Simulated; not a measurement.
A self-consistent single point of Bi₂SeO₂ (I4/mmm, 5 atoms in the cell) with the unnamed code.

Level of theory: PBE0, default PAW files made with PBE (plane waves; the unnamed code).

```
CELL_PARAMETERS angstrom
     -1.91629     1.91629     6.03205
      1.91629    -1.91629     6.03205
      1.91629     1.91629    -6.03205
ATOMIC_POSITIONS crystal
  Bi 0.35273 0.35273 0.00000
  Bi 0.64727 0.64727 0.00000
  Se 0.00000 0.00000 0.00000
  O  0.25000 0.75000 0.50000
  O  0.75000 0.25000 0.50000
```

Reference input (self-consistent single point, DFT, PBE0, plane waves, default PAW files made with PBE): basis.ecutwfc = 30.9 Ry; kpoints.mp_grid.grid = 4 4 4; hamiltonian.xc = pbe0; hamiltonian.pseudopotentials = {kind: paw} (the program's default PAW files); scf.occupations.method = gaussian; scf.occupations.width = 0.0037 Ry. This run's input differs from it in these lines:

Input for the unnamed code:
```diff
@@ -12,3 +12,3 @@
 basis:
-  ecutwfc: 30.9 Ry
+  ecutwfc: 24.6 Ry
 kpoints:
```

Output, abridged:

```
   [... inner SCF lines left out ...]
SCF 1 stopped early in 4 iterations: F = -31396.327795 eV  dr2 = 1.44e-5
Functional: x = 0.75 pbe(κ = 0.804, μ = 0.2195149727645171) + 0.25 exact, c = pbe(β = 0.06672455060314922)
Exchange kernel: α = 0.2500, full range, Wigner–Seitz truncation, v(0) = 10671.1008 eV·Å³, q-mesh 4×4×4, nearest image of the exchange supercell L = 15.33 Å, …
SCF 2 stopped early in 7 iterations: F = -31398.517619 eV  dr2 = 5.79e-6
hybrid outer 1: dexx = +3.057e-2 eV, tail = 1.14e-4 eV
   [... lines left out ...]
hybrid outer 2: dexx = +2.065e-6 eV, tail = 4.05e-8 eV, Δε = 3.59e-3 eV (about 9.08e-5 eV left of the loop's levels), ΔF = 9.77e-3 eV/Å (tail 1.16e-3)
Exchange kernel: α = 0.2500, full range, Wigner–Seitz truncation, v(0) = 10671.1008 eV·Å³, q-mesh 4×4×4, nearest image of the exchange supercell L = 15.33 Å, …
SCF 4 converged in 2 iterations: F = -31398.517404 eV  dr2 = 1.95e-10
hybrid outer 3: dexx = +8.543e-10 eV, tail = 4.91e-10 eV, Δε = 8.64e-5 eV (about 1.39e-5 eV left of the loop's levels), ΔF = 2.28e-4 eV/Å (tail 1.96e-4)
hybrid SCF converged: 3 outer / 15 inner (+4 warm-up), last move |dexx| = 8.54e-10 eV, tail = 4.91e-10 eV
Stability not checked (fock_operator)
Free energy (F): -31398.517404 eV
Frozen-core exchange: fock
Internal energy: -31398.517404 eV  (E = F + TS)
E sigma→0 (E₀):  -31398.517404 eV
Fermi energy:    11.835881 eV
--- Forces (eV/Å), atoms counted from 1 ---
  atom   1  Bi    -0.00000000     0.00000000     0.42544536
  atom   2  Bi     0.00000000     0.00000000    -0.42544536
  atom   3  Se    -0.00000000    -0.00000000    -0.00000000
  atom   4  O      0.00000000    -0.00000000    -0.00000000
  atom   5  O     -0.00000000     0.00000000     0.00000000
--- Stress (GPa, compression-positive) ---
        4.570987      -0.000000       0.000000
       -0.000000       4.570987       0.000000
        0.000000       0.000000       4.075133
  P = ⅓ Tr σ = 4.4057 GPa (44.057 kbar)
  The stress holds the Pulay correction. Without it, at fixed plane waves, as pw.x and ABINIT print it: P = 0.1920 GPa
```

The run converged, with 19 iterations in all over 4 SCF loops. Against the reference run the free energy rises by 56.5 meV/atom, the pressure hardly changes (4.42 to 4.41 GPa), the largest force hardly changes (0.428 to 0.425 eV/Å) and the gap on the mesh hardly changes (1.890 to 1.885 eV).

The starting cell comes from a database of computed structures (which also holds hypothetical and non-ambient phases and stackings), without a prior relaxation at this level. Its lattice was rescaled by a random factor within 2.5 % of one. Spin-orbit coupling is off. The unnamed code's pressure includes its estimate of the finite-basis (Pulay) stress. Without the estimate this run gives 0.19 GPa. The cutoff lies below the one recommended for these files.

Cost on one core of a shared machine: roughly 60 s.
